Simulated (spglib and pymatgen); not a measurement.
A powder of HfW2 is cubic.

Simulated powder pattern, Fe Kα, λ = 1.93735 Å (kinematic, ideal powder, no thermal factors, no anomalous dispersion; the 18 strongest lines at most, above 1 %, up to 2θ = 90°):

```csv
2θ (°),I/Imax (%)
25.55,6.4
42.33,26
50.09,100
52.49,41
61.40,5.2
67.61,1.5
77.41,10
83.10,35
```

Index the lines and give the lattice centring and cell parameters.

With 1/d² = (h² + k² + l²)/a², the values of sin²θ stand in the ratios 3 : 8 : 11 : 12 : 16 : 19 : 24 : 27. Centring F, a = 7.589 Å, b = 7.589 Å, c = 7.589 Å, α = 90.00°, β = 90.00°, γ = 90.00°. Lines: 25.55° (111), 42.33° (220), 50.09° (311), 52.49° (222), 61.40° (400), 67.61° (331), 77.41° (422), 83.10° (511)+(333). The structure behind the pattern has space group Fd-3m, origin choice 1 (No. 227); the lines alone need not fix it.

Structure: Materials Project mp-1400, relaxed with DFT. (spglib and pymatgen; tolerance 0.01 Å.)
